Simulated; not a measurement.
**Se on Cu(111): change of the work function**

How does Se on the fcc site change the work function of Cu(111) as the layer fills?

Main program and level: unnamed code; plane-wave DFT, PBE, built-in PAW.

This is a report of a sequence of runs, with most program output left out.

**1. The starting structure**

The cell holds 4 atoms: 4 Cu. Cell: a = 2.553 Å, b = 2.553 Å, c = 24.253 Å, α = 90.0°, β = 90.0°, γ = 60.0°. Vacuum lies along c.

**2. The clean slab**

The bare slab comes first, as the zero from which every change is counted. The two lowest layers are held at bulk places and the upper ones relax. The dipole correction removes the false field that a one-sided slab makes across the periodic vacuum, so each face gets a flat vacuum level of its own.

The input, input.yaml:

```yaml
crystal:
  lattice:
    - [2.5526554801, 0.0, 0.0]
    - [1.27632774, 2.2106644929, 0.0]
    - [0.0, 0.0, 24.2527034153]
  atoms:
    - { symbol: Cu, position: [0.0, 0.0, 0.3710926508] }
    - { symbol: Cu, position: [0.3333333333, 0.3333333333, 0.4570308836] }
    - { symbol: Cu, position: [0.6666666667, 0.6666666667, 0.5429691164] }
    - { symbol: Cu, position: [0.0, 0.0, 0.6289073492] }
kpoints:
  mp_grid: { grid: [12, 12, 1] }
hamiltonian:
  xc: pbe
scf:
  occupations: { method: fermi_dirac, width: 0.1 }
  convergence: { dr2_threshold: 1.0e-08 }
efield:
  axis: 3
  dipole_correction: true
  ramp_position: 0.97
  ramp_width: 0.06
relax:
  f_tol: 0.02
  max_steps: 60
  constraints: [{ sites: [0, 1] }]
output:
  write_potential: true
  write_density: true
  volumetric_format: npy
```

Run with:

```bash
$ dft run input.yaml --threads 4 --pin off --max-ram 16384MiB --backend cpu --events-out ev --progress --plain --runs-dir out
```

Wall time 4.3 s (4 threads of Arm Neoverse V1, shared host); peak memory 0.47 GiB.

No atom moved by 0.005 Å in the relaxation.

This step gave:

```yaml
energy_at_zero_smearing: -26499.7681 eV
work_function_upper_face: 4.786 eV
dipole_along_the_normal: -2.12e-6 e·Å
```

Running mean over 2.084 Å of the planar mean; the ramp of the sawtooth is left out. The electron's electrostatic potential energy less the Fermi level by z:

z (Å), electron's electrostatic potential energy less the Fermi level (eV) and a bar from the least value:
```
      3.0       4.79 ##############################
      3.5       4.79 ##############################
      4.0       4.79 ##############################
      4.5       4.78 ##############################
      5.0       4.78 ##############################
      5.5       4.77 ##############################
      6.0       4.73 ##############################
      6.5       4.60 ##############################
      7.0       4.11 #############################
      7.5       2.00 ########################
      8.0      -2.75 #############
      8.5      -7.12 ####
      9.0      -8.54 #
      9.5      -8.74 
     10.0      -8.78 
     10.5      -8.81 
     11.0      -8.83 
     11.5      -8.82 
     12.0      -8.81 
     12.5      -8.81 
     13.0      -8.82 
     13.5      -8.82 
     14.0      -8.79 
     14.5      -8.76 
     15.0      -8.69 
     15.5      -8.16 #
     16.0      -5.25 ########
     16.5      -0.20 ###################
     17.0       3.41 ###########################
     17.5       4.43 #############################
     18.0       4.68 ##############################
     18.5       4.76 ##############################
     19.0       4.78 ##############################
     19.5       4.78 ##############################
     20.0       4.79 ##############################
     20.5       4.79 ##############################
     21.0       4.79 ##############################
```

The work function of the upper face is 4.79 eV.

**3. The covered slab, k-mesh 4×4×1, coverage 0.111 ML**

System of this step: Se/Cu(111). The cell holds 37 atoms: 36 Cu and 1 Se. Its edges and angles: a = 7.658 Å, b = 7.658 Å, c = 26.389 Å, α = 90.0°, β = 90.0°, γ = 60.0°. Vacuum lies along c.

The clean slab as it ended is repeated in the plane and the adsorbate is set on one face; the cell's size fixes the coverage, and the k-mesh shrinks with it to keep the sampling density about even. Adsorbate and upper layers relax, since the dipole depends on the height.

The input, input.yaml:

```yaml
crystal:
  lattice:
    - [7.6579664403, 1.0e-10, 0.0]
    - [3.8289832201, 6.6319934787, 0.0]
    - [0.0, 0.0, 26.3893181906]
  atoms:
    - { symbol: Cu, position: [0.0, 0.0, 0.3410470833] }
    - { symbol: Cu, position: [0.1111111111, 0.1111111111, 0.4200273153] }
    - { symbol: Cu, position: [0.2222222222, 0.2222222222, 0.4990075473] }
    - { symbol: Cu, position: [0.0, 0.0, 0.5779877792] }
    - { symbol: Cu, position: [0.0, 0.3333333333, 0.3410470833] }
    - { symbol: Cu, position: [0.1111111111, 0.4444444444, 0.4200273153] }
    - { symbol: Cu, position: [0.2222222222, 0.5555555556, 0.4990075473] }
    - { symbol: Cu, position: [0.0, 0.3333333333, 0.5779877792] }
    - { symbol: Cu, position: [0.0, 0.6666666667, 0.3410470833] }
    - { symbol: Cu, position: [0.1111111111, 0.7777777778, 0.4200273153] }
    - { symbol: Cu, position: [0.2222222222, 0.8888888889, 0.4990075473] }
    - { symbol: Cu, position: [0.0, 0.6666666667, 0.5779877792] }
    - { symbol: Cu, position: [0.3333333333, 0.0, 0.3410470833] }
    - { symbol: Cu, position: [0.4444444444, 0.1111111111, 0.4200273153] }
    - { symbol: Cu, position: [0.5555555556, 0.2222222222, 0.4990075473] }
    - { symbol: Cu, position: [0.3333333333, 0.0, 0.5779877792] }
    - { symbol: Cu, position: [0.3333333333, 0.3333333333, 0.3410470833] }
    - { symbol: Cu, position: [0.4444444444, 0.4444444444, 0.4200273153] }
    - { symbol: Cu, position: [0.5555555556, 0.5555555556, 0.4990075473] }
    - { symbol: Cu, position: [0.3333333333, 0.3333333333, 0.5779877792] }
    - { symbol: Cu, position: [0.3333333333, 0.6666666667, 0.3410470833] }
    - { symbol: Cu, position: [0.4444444444, 0.7777777778, 0.4200273153] }
    - { symbol: Cu, position: [0.5555555556, 0.8888888889, 0.4990075473] }
    - { symbol: Cu, position: [0.3333333333, 0.6666666667, 0.5779877792] }
    - { symbol: Cu, position: [0.6666666667, 0.0, 0.3410470833] }
    - { symbol: Cu, position: [0.7777777778, 0.1111111111, 0.4200273153] }
    - { symbol: Cu, position: [0.8888888889, 0.2222222222, 0.4990075473] }
    - { symbol: Cu, position: [0.6666666667, 0.0, 0.5779877792] }
    - { symbol: Cu, position: [0.6666666667, 0.3333333333, 0.3410470833] }
    - { symbol: Cu, position: [0.7777777778, 0.4444444444, 0.4200273153] }
    - { symbol: Cu, position: [0.8888888889, 0.5555555556, 0.4990075473] }
    - { symbol: Cu, position: [0.6666666667, 0.3333333333, 0.5779877792] }
    - { symbol: Cu, position: [0.6666666667, 0.6666666667, 0.3410470833] }
    - { symbol: Cu, position: [0.7777777778, 0.7777777778, 0.4200273153] }
    - { symbol: Cu, position: [0.8888888889, 0.8888888889, 0.4990075473] }
    - { symbol: Cu, position: [0.6666666667, 0.6666666667, 0.5779877792] }
    - { symbol: Se, position: [0.1111111111, 0.1111111111, 0.6589529167] }
kpoints:
  mp_grid: { grid: [4, 4, 1] }
hamiltonian:
  xc: pbe
scf:
  occupations: { method: fermi_dirac, width: 0.1 }
  convergence: { dr2_threshold: 1.0e-08 }
efield:
  axis: 3
  dipole_correction: true
  ramp_position: 0.97
  ramp_width: 0.06
relax:
  f_tol: 0.02
  max_steps: 60
  constraints:
    - { sites: [0, 1, 4, 5, 8, 9, 12, 13, 16, 17, 20, 21, 24, 25, 28, 29, 32, 33] }
output:
  write_potential: true
  write_density: true
  volumetric_format: npy
```

The job ended after 14 min (4 threads; peak memory 9.7 GiB).

The steps of the relaxation:

```
step  energy less that of the first step (eV)  largest force component (eV/Å)
   1                                   0.0000                          2.0800
   2                                  -0.3348                          0.8101
   3                                  -0.4039                          0.2199
   4                                  -0.4125                          0.0205
   5                                  -0.4130                          0.0042
```

The run keeps the 6 symmetry operations that it works with, so distortions that break them were not tested.

The atoms that moved most (Å):

```
atom      dx      dy      dz  length
Se37   0.000   0.000  -0.298   0.298
 Cu8   0.000   0.063   0.045   0.078
 Cu4  -0.055  -0.032   0.045   0.078
Cu16   0.055  -0.032   0.045   0.078
Cu36   0.004   0.002  -0.034   0.034
Cu12  -0.004   0.002  -0.034   0.034
Cu28   0.000  -0.004  -0.034   0.034
Cu23  -0.015   0.009  -0.002   0.018
```

Final coordinates:

```
Cu Se
1.0
     7.65797    0.00000    0.00000
     3.82898    6.63199    0.00000
     0.00000    0.00000   26.38932
Cu Se
36 1
Cartesian
  0.0000 0.0000 9.0000
  1.2763 0.7369 11.0842
  2.5450 1.4694 13.1737
  -0.0548 -0.0316 15.2977
  1.2763 2.2107 9.0000
  2.5527 2.9476 11.0842
  3.8256 3.6864 13.1672
  1.2763 2.2739 15.2977
  2.5527 4.4213 9.0000
  3.8290 5.1582 11.0842
  5.1053 5.9039 13.1737
  2.5491 4.4234 15.2191
  2.5527 0.0000 9.0000
  3.8290 0.7369 11.0842
  5.1053 1.4698 13.1672
  2.6074 -0.0316 15.2977
  3.8290 2.2107 9.0000
  5.1053 2.9476 11.0842
  6.3850 3.6864 13.1672
  3.8416 2.2180 15.2432
  5.1053 4.4213 9.0000
  6.3816 5.1582 11.0842
  7.6427 5.9039 13.1664
  5.1053 4.4068 15.2432
  5.1053 0.0000 9.0000
  6.3816 0.7369 11.0842
  7.6656 1.4694 13.1737
  5.1053 -0.0041 15.2191
  6.3816 2.2107 9.0000
  7.6580 2.9476 11.0842
  8.9343 3.6669 13.1664
  6.3690 2.2180 15.2432
  7.6580 4.4213 9.0000
  8.9343 5.1582 11.0842
  10.2258 5.9039 13.1664
  7.6615 4.4234 15.2191
  1.2763 0.7369 17.0909
```

This step gave:

```
energy at zero smearing        : -243968.1993 eV
work function, upper face      : 5.033 eV
work function, lower face      : 4.794 eV
dipole along the normal        : -0.06703 e·Å
step between the vacuum levels : 0.2388 eV
```

Running mean over 2.084 Å of the planar mean; the ramp of the sawtooth is left out. Table of electron's electrostatic potential energy less the Fermi level by z:

```
z (Å)  electron's electrostatic potential energy less the Fermi level (eV)
  3.5                                                                 4.79
  4.0                                                                 4.79
  4.5                                                                 4.79
  5.0                                                                 4.79
  5.5                                                                 4.78
  6.0                                                                 4.74
  6.5                                                                 4.61
  7.0                                                                 4.11
  7.5                                                                 2.03
  8.0                                                                -2.73
  8.5                                                                -7.11
  9.0                                                                -8.52
  9.5                                                                -8.72
 10.0                                                                -8.77
 10.5                                                                -8.80
 11.0                                                                -8.82
 11.5                                                                -8.81
 12.0                                                                -8.79
 12.5                                                                -8.79
 13.0                                                                -8.80
 13.5                                                                -8.80
 14.0                                                                -8.78
 14.5                                                                -8.76
 15.0                                                                -8.73
 15.5                                                                -8.38
 16.0                                                                -5.82
 16.5                                                                -1.12
 17.0                                                                 2.32
 17.5                                                                 3.46
 18.0                                                                 4.09
 18.5                                                                 4.57
 19.0                                                                 4.90
 19.5                                                                 5.00
 20.0                                                                 5.03
 20.5                                                                 5.03
 21.0                                                                 5.03
 21.5                                                                 5.03
 22.0                                                                 5.03
 22.5                                                                 5.03
 23.0                                                                 5.03
```

The relaxation took 5 steps and lowered the energy by 0.41 eV; the largest force on the free atoms ends at 0.0042 eV/Å.

The covered face has 5.03 eV, +0.25 eV against the clean one; the bare back face has moved by +0.01 eV, a measure of how thin the slab is.

(Part 1 of 2 ends here.)

[Logs are printed without paths, hosts, clocks, repeated set-up lines and the standing remarks that a program may print on its own settings, such as how far it seeks lower states.]

[Hosts, paths, dates, database ids (printed as entryN), source tags and the programs' standing remarks are cut or masked in the printed files.]

[Maps of the electrostatic potential energy from the program leave out the sawtooth potential of an applied field or a dipole correction, so their vacuum need not be flat; planar profiles and work functions include it.]
